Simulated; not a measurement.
Time series of an NVE run of composition Al7Si, cell Al56Si8, brought to this temperature after a much hotter stage [in the run: it was liquid; density 2.33 g/cm³]. Computed with PBE (plane waves, PAW). Free energies are counted from the first row's. On the run's last frame a denser k-mesh moved the forces by 0.104 eV/Å rms, the static pressure by 0.04 GPa and the free energy by 0 meV/atom, which is about how far such values are converged.

```json
[
 {"t (fs)": "0.0", "F − F0 (eV)": "0.000", "E_kin (eV)": "8.547", "P (GPa)": "1.41"},
 {"t (fs)": "180.0", "F − F0 (eV)": "-0.838", "E_kin (eV)": "9.384", "P (GPa)": "-0.08"},
 {"t (fs)": "360.0", "F − F0 (eV)": "-0.042", "E_kin (eV)": "8.590", "P (GPa)": "0.33"},
 {"t (fs)": "540.0", "F − F0 (eV)": "-0.714", "E_kin (eV)": "9.260", "P (GPa)": "-0.27"},
 {"t (fs)": "720.0", "F − F0 (eV)": "-0.102", "E_kin (eV)": "8.650", "P (GPa)": "0.47"},
 {"t (fs)": "900.0", "F − F0 (eV)": "-0.298", "E_kin (eV)": "8.844", "P (GPa)": "0.47"},
 {"t (fs)": "1080.0", "F − F0 (eV)": "-0.943", "E_kin (eV)": "9.490", "P (GPa)": "0.27"},
 {"t (fs)": "1260.0", "F − F0 (eV)": "-0.374", "E_kin (eV)": "8.919", "P (GPa)": "0.25"},
 {"t (fs)": "1440.0", "F − F0 (eV)": "-0.291", "E_kin (eV)": "8.838", "P (GPa)": "0.63"},
 {"t (fs)": "1620.0", "F − F0 (eV)": "0.031", "E_kin (eV)": "8.515", "P (GPa)": "0.73"},
 {"t (fs)": "1800.0", "F − F0 (eV)": "-0.223", "E_kin (eV)": "8.767", "P (GPa)": "0.32"},
 {"t (fs)": "1980.0", "F − F0 (eV)": "-1.620", "E_kin (eV)": "10.165", "P (GPa)": "-0.13"},
 {"t (fs)": "2160.0", "F − F0 (eV)": "-0.771", "E_kin (eV)": "9.316", "P (GPa)": "0.24"},
 {"t (fs)": "2340.0", "F − F0 (eV)": "-0.134", "E_kin (eV)": "8.682", "P (GPa)": "0.52"},
 {"t (fs)": "2520.0", "F − F0 (eV)": "0.484", "E_kin (eV)": "8.064", "P (GPa)": "0.14"},
 {"t (fs)": "2700.0", "F − F0 (eV)": "-1.063", "E_kin (eV)": "9.608", "P (GPa)": "-0.01"},
 {"t (fs)": "2880.0", "F − F0 (eV)": "0.686", "E_kin (eV)": "7.861", "P (GPa)": "1.48"},
 {"t (fs)": "3060.0", "F − F0 (eV)": "-0.920", "E_kin (eV)": "9.467", "P (GPa)": "0.15"},
 {"t (fs)": "3240.0", "F − F0 (eV)": "0.350", "E_kin (eV)": "8.196", "P (GPa)": "0.22"},
 {"t (fs)": "3420.0", "F − F0 (eV)": "0.505", "E_kin (eV)": "8.043", "P (GPa)": "1.42"},
 {"t (fs)": "3600.0", "F − F0 (eV)": "-0.167", "E_kin (eV)": "8.710", "P (GPa)": "0.20"},
 {"t (fs)": "3780.0", "F − F0 (eV)": "-0.643", "E_kin (eV)": "9.188", "P (GPa)": "0.21"},
 {"t (fs)": "3960.0", "F − F0 (eV)": "0.475", "E_kin (eV)": "8.072", "P (GPa)": "0.52"},
 {"t (fs)": "4140.0", "F − F0 (eV)": "0.064", "E_kin (eV)": "8.483", "P (GPa)": "0.40"},
 {"t (fs)": "4320.0", "F − F0 (eV)": "-1.272", "E_kin (eV)": "9.816", "P (GPa)": "-0.13"},
 {"t (fs)": "4500.0", "F − F0 (eV)": "1.251", "E_kin (eV)": "7.297", "P (GPa)": "1.06"},
 {"t (fs)": "4680.0", "F − F0 (eV)": "-0.913", "E_kin (eV)": "9.457", "P (GPa)": "-0.08"},
 {"t (fs)": "4860.0", "F − F0 (eV)": "0.648", "E_kin (eV)": "7.897", "P (GPa)": "0.41"},
 {"t (fs)": "5040.0", "F − F0 (eV)": "-0.217", "E_kin (eV)": "8.764", "P (GPa)": "-0.15"},
 {"t (fs)": "5220.0", "F − F0 (eV)": "-0.335", "E_kin (eV)": "8.879", "P (GPa)": "0.41"},
 {"t (fs)": "5400.0", "F − F0 (eV)": "0.016", "E_kin (eV)": "8.529", "P (GPa)": "-0.03"},
 {"t (fs)": "5580.0", "F − F0 (eV)": "0.903", "E_kin (eV)": "7.642", "P (GPa)": "0.27"},
 {"t (fs)": "5760.0", "F − F0 (eV)": "0.454", "E_kin (eV)": "8.092", "P (GPa)": "-0.11"},
 {"t (fs)": "5940.0", "F − F0 (eV)": "-0.576", "E_kin (eV)": "9.121", "P (GPa)": "0.79"}
]
```

Q: Estimate the mean temperature and pressure of the run and judge its energy conservation.

A: With 3N − 3 = 189 degrees of freedom, T = 2⟨E_kin⟩/((3N − 3)k_B) = 1082 ± 9 K over all steps; mean pressure 0.30 ± 0.06 GPa; F + E_kin drifts by -0.01 meV/atom per ps, negligible against the kinetic energy of 140 meV/atom.
